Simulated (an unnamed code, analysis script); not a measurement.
# Collinear and non-collinear states of CaMn2P2, part 3 of 3

Aim: rank collinear and non-collinear patterns of moments in one cell of CaMn2P2.

unnamed code; PBEsol, PAW set soft_1 (files made for PBE).

So far, largest spin moment in the atom's sphere (μB): step 2 (the collinear state) 1.80; step 4 (start: ferro) 1.80; step 5 (start: random 1) 1.85; step 6 (start: collinear +-+-) 1.85; step 7 (start: collinear ++--) 2.26.

### 8. Start: tetrahedral

Level of this step: unnamed-code DFT on spinors from a typed pattern of moment directions; PBEsol, PAW set soft_1; PAW set soft_1 (unnamed code).

input.yaml

```yaml
crystal:
  lattice:
    - [3.7945547274, 0.0, 0.0]
    - [-1.8972773637, 3.28618079, 0.0]
    - [0.0, 0.0, 13.563488]
  atoms:
    - { symbol: Ca, position: [0.0, 0.0, 0.0] }
    - { symbol: Ca, position: [0.0, 0.0, 0.5] }
    - { symbol: Mn, position: [0.33333333, 0.66666667, 0.308325], spin: 1.8, spin_axis: [0.57735, 0.57735, 0.57735] }
    - { symbol: Mn, position: [0.33333333, 0.66666667, 0.808325], spin: 1.8, spin_axis: [0.57735, -0.57735, -0.57735] }
    - { symbol: Mn, position: [0.66666667, 0.33333333, 0.191675], spin: 1.8, spin_axis: [-0.57735, 0.57735, -0.57735] }
    - { symbol: Mn, position: [0.66666667, 0.33333333, 0.691675], spin: 1.8, spin_axis: [-0.57735, -0.57735, 0.57735] }
    - { symbol: P, position: [0.66666667, 0.33333333, 0.3590025] }
    - { symbol: P, position: [0.66666667, 0.33333333, 0.8590025] }
    - { symbol: P, position: [0.33333333, 0.66666667, 0.1409975] }
    - { symbol: P, position: [0.33333333, 0.66666667, 0.6409975] }
kpoints:
  mp_grid: { grid: [12, 12, 3] }
hamiltonian:
  xc: pbesol
  pseudopotentials: { kind: paw, paw: { folder: soft_1 }, xc_functional: pbe }
scf:
  occupations: { method: fermi_dirac, width: 0.05 }
  max_iter: 120
  convergence: { dr2_threshold: 1.0e-08 }
  lower_state_search: "off"
basis:
  ecutwfc: 420.0
magnetization:
  noncollinear: true
```

On the command line:

```bash
$ dft run input.yaml --threads 2 --pin off --max-ram 5632MiB --backend cpu --events-out ev --progress --plain --runs-dir out
```

Numbers of over 12 decimals in the logs are rounded to 6 here.

What it wrote:

```text
[...]
Crystal: 10 atoms, lattice volume = 169.131 Å³
Basis set: ecut = 420 eV, 3321 PW (Γ)
Bands: 120, of which v1, the nominal top of the filled ones, is band 100 counted from 1 (99 counted from 0)
Symmetry: 24 space group operations
[...]
k-points: 50 of 432
[...]
Starting moments: Σ|m| = 7.2 μB on 4 of 10 sites
[...]
site 7: m = (+0.0000, +0.0746, -0.0000) μB, |m| = 0.0746 μB  (R = 0.94 Å)
  site 8: m = (-0.0000, -0.0746, -0.0000) μB, |m| = 0.0746 μB  (R = 0.94 Å)
  site 9: m = (-0.0000, +0.0746, +0.0000) μB, |m| = 0.0746 μB  (R = 0.94 Å)
Free energy (F): -22029.776082 eV
[...]
Internal energy: -22029.724495 eV  (E = F + TS)
E sigma→0 (E₀):  -22029.750289 eV
Entropy (-TS):   -0.051587 eV (-5.159 meV/atom)
Fermi energy:    10.900922 eV
[...]
[key lines of the parts left out:]
SCF converged after 35 iterations
Magnetization: |M| = 0.0000 μB,  M = (+0.0000, +0.0000, -0.0000) μB
```

Wall time 6.4 min (2 threads of Arm Neoverse V2, shared host); peak memory 1.8 GiB; 13 min of CPU time.

It ends antiferromagnetic; the largest site carries 1.85 μB.

### 9. Start: random 2

input.yaml, the sections that differ from step 8:

```yaml
crystal:
  lattice:
    - [3.7945547274, 0.0, 0.0]
    - [-1.8972773637, 3.28618079, 0.0]
    - [0.0, 0.0, 13.563488]
  atoms:
    - { symbol: Ca, position: [0.0, 0.0, 0.0] }
    - { symbol: Ca, position: [0.0, 0.0, 0.5] }
    - { symbol: Mn, position: [0.33333333, 0.66666667, 0.308325], spin: 1.8, spin_axis: [-0.815986, -0.15411, -0.55715] }
    - { symbol: Mn, position: [0.33333333, 0.66666667, 0.808325], spin: 1.8, spin_axis: [0.966942, -0.173651, -0.18673] }
    - { symbol: Mn, position: [0.66666667, 0.33333333, 0.191675], spin: 1.8, spin_axis: [0.70761, 0.361289, 0.607255] }
    - { symbol: Mn, position: [0.66666667, 0.33333333, 0.691675], spin: 1.8, spin_axis: [0.051081, 0.940962, -0.334635] }
    - { symbol: P, position: [0.66666667, 0.33333333, 0.3590025] }
    - { symbol: P, position: [0.66666667, 0.33333333, 0.8590025] }
    - { symbol: P, position: [0.33333333, 0.66666667, 0.1409975] }
    - { symbol: P, position: [0.33333333, 0.66666667, 0.6409975] }
# kpoints, hamiltonian, scf, basis, magnetization: as in step 8
```

What it wrote:

```text
[...]
Crystal: 10 atoms, lattice volume = 169.131 Å³
Basis set: ecut = 420 eV, 3321 PW (Γ)
Bands: 120, of which v1, the nominal top of the filled ones, is band 100 counted from 1 (99 counted from 0)
Symmetry: 6 space group operations
[...]
k-points: 93 of 432
[...]
Starting moments: Σ|m| = 7.2 μB on 4 of 10 sites
[...]
site 7: m = (-0.0474, -0.0260, +0.0514) μB, |m| = 0.0746 μB  (R = 0.94 Å)
  site 8: m = (+0.0472, +0.0260, -0.0516) μB, |m| = 0.0746 μB  (R = 0.94 Å)
  site 9: m = (-0.0474, -0.0260, +0.0514) μB, |m| = 0.0746 μB  (R = 0.94 Å)
Free energy (F): -22029.776082 eV
[...]
Internal energy: -22029.724495 eV  (E = F + TS)
E sigma→0 (E₀):  -22029.750288 eV
Entropy (-TS):   -0.051587 eV (-5.159 meV/atom)
Fermi energy:    10.900922 eV
[...]
[key lines of the parts left out:]
SCF converged after 63 iterations
Magnetization: |M| = 0.0100 μB,  M = (+0.0074, -0.0002, +0.0067) μB
```

Run time: 18 min. Hardware: 2 threads; peak memory 2.7 GiB; 37 min of CPU time.

It ends antiferromagnetic; the largest site carries 1.85 μB.

### 10. Side runs that gave no result

| changed | outcome |
| --- | --- |
| crystal | cut off at the time limit |
| scf.occupations | cut off at the time limit |

### 11. Ranking

The last two columns average e·e over the pairs of the two nearest shells of magnetic atoms: 1 is parallel, −1 opposed.

The states reached:

```
         start        final state  energy (meV/magnetic atom)  net moment (μB/cell)  mean moment (μB)  least moment (μB)  typed angles to the first (deg)  final angles to the first (deg)  triple product of the first three  mean cosine, nearest magnetic neighbours  second shell
         ferro      ferromagnetic                       15.96                 7.495             1.805              1.805                            0 0 0                            0 0 0                                  0                                         1             1
      random 1  antiferromagnetic                           0                 0.002             1.853              1.853                         52 85 68                        180 0 180                                  0                                         1             1
collinear +-+-  antiferromagnetic                           0                     0             1.853              1.853                        180 0 180                        180 0 180                                  0                                         1             1
collinear ++--  antiferromagnetic                       23.98                     0             2.262              2.262                        0 180 180                        0 180 180                                  0                                        -1             1
   tetrahedral  antiferromagnetic                           0                     0             1.853              1.853                      109 109 109                        180 0 180                                  0                                         1             1
      random 2  antiferromagnetic                           0                  0.01             1.853              1.853                       131 166 90                        180 0 180                                  0                                         1             1
```

### 12. Outcome

| Quantity | Value |
| --- | --- |
| lowest state found | antiferromagnetic |
| mean cosine between nearest magnetic neighbours there | 1.0 |
| net moment of the lowest state | 0.002 μB a cell |
| mean moment in the lowest state | 1.85 μB |

The lowest state found is antiferromagnetic, reached from the start «random 1», 16.0 meV a magnetic atom under the next one (ferromagnetic). 4 of the 6 converged starts end within 0.1 meV of the lowest. 3 starts left the typed angles, so their energies belong to the state reached. Without spin–orbit coupling only the angles between moments count. Only the listed patterns were tried. The 6 spinor runs took 57 min of wall time, added up. Energies are free energies at a smearing of 0.05 eV, and with partly filled levels differences shift, at times strongly, as the smearing goes to zero. In doubt: the program's search for lower states was switched off, so a lower magnetic state than those reached may exist.

[Logs and program files are shortened in this print: banners, set-up blocks, solver, clock and traceback lines can be left out without a mark of their own.]

[Logs are printed without paths, hosts, clocks, repeated set-up lines and the standing remarks that a program may print on its own settings, such as how far it seeks lower states.]

[Hosts, paths, dates, database ids (printed as entryN), source tags and the programs' standing remarks are cut or masked in the printed files.]
